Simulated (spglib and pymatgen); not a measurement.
Film: La2Al2Ge, Cmcm (No. 63), a = 4.1648 Å, b = 27.0807 Å, c = 4.5791 Å, α = β = γ = 90.00°.

Substrate: ZnO, P6₃mc (No. 186), a = b = 3.2373 Å, c = 5.2221 Å, α = β = 90.00°, γ = 120.00°; face (100).

Q: How well do low-index faces of La2Al2Ge match ZnO (100)? Give a small common cell within about 3 % in length and 1 % in angle.

A: Several could match; the one computed here: lattice matching after Zur and McGill, cells up to 250 Å², about 3 % in length and 1 % in angle, strain as put on the film; geometry alone, chemistry at the interface ignored.

| film face | film meshes | substrate meshes | area (Å²) | side 1 (Å) | side 2 (Å) | angle (°) | strain 1 (%) | strain 2 (%) |
|---|---|---|---|---|---|---|---|---|
| (100) | none | – | – | – | – | – | – | – |
| (010) | 7 | 8 | 135.2 | 6.14 | 22.05 | 86.5 | -0.7 | +2.1 |
| (001) | none | – | – | – | – | – | – | – |
| (110) | none | – | – | – | – | – | – | – |

ZnO: Coordinates from mp-2133 of the Materials Project (computed, not measured).

Structure: Materials Project mp-1079988, relaxed with DFT. (spglib and pymatgen; tolerance 0.01 Å.)
